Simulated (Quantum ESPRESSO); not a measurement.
HfPbSO2, space group P4/mmm (No. 123):

```
HfPbO2S
1.0
    5.11983     0.00000     0.00000
    0.00000     4.12532     0.00000
    0.00000     0.00000     4.12532
Hf Pb S O
1 1 1 2
Direct
  0.50000   0.50000   0.50000
  0.00000   0.00000   0.00000
  0.00000   0.50000   0.50000
  0.50000   0.00000   0.50000
  0.50000   0.50000   0.00000
```
The cell was made here from a computed Materials Project entry: one of 3 O replaced by S, cell and atoms relaxed (PBE without dispersion, pw.x of a modified build of Quantum ESPRESSO, symmetry kept). The parent is HfPbO3 in Pm-3m; whether this form has been observed was not checked. The swapped cell is a model, not a known phase. Stability against distortions was not tested. The run has no spin polarisation.

```
site  Wyckoff letter  site symmetry
----  --------------  -------------
Hf                 d          4/mmm
Pb                 a          4/mmm
S                  c          4/mmm
O                  e            mmm
```

Cores are frozen. Against all-electron runs on small test molecules, this scheme's |Vzz| missed by −3 % on S, −2 to +6 % on O. Hf, Pb had no test against all-electron runs. Spin–orbit coupling is left out, a limit on Hf, Pb.

Where does symmetry force the field gradient to vanish or to be axial, and what does the PAW reconstruction of the field gradient on a scalar-relativistic PBE ground state (Quantum ESPRESSO, JTH datasets) give?


```json
[
 {"site": "Hf", "by symmetry": "axial, η = 0 (an axis of order 3 or more)", "Vzz (a.u.)": "5.342", "η_Q": "0.00"},
 {"site": "Pb", "by symmetry": "axial, η = 0 (an axis of order 3 or more)", "Vzz (a.u.)": "3.714", "η_Q": "0.00"},
 {"site": "S", "by symmetry": "axial, η = 0 (an axis of order 3 or more)", "Vzz (a.u.)": "-0.201", "η_Q": "0.00"},
 {"site": "O", "by symmetry": "η is free", "Vzz (a.u.)": "0.453", "η_Q": "0.09"}
]
```
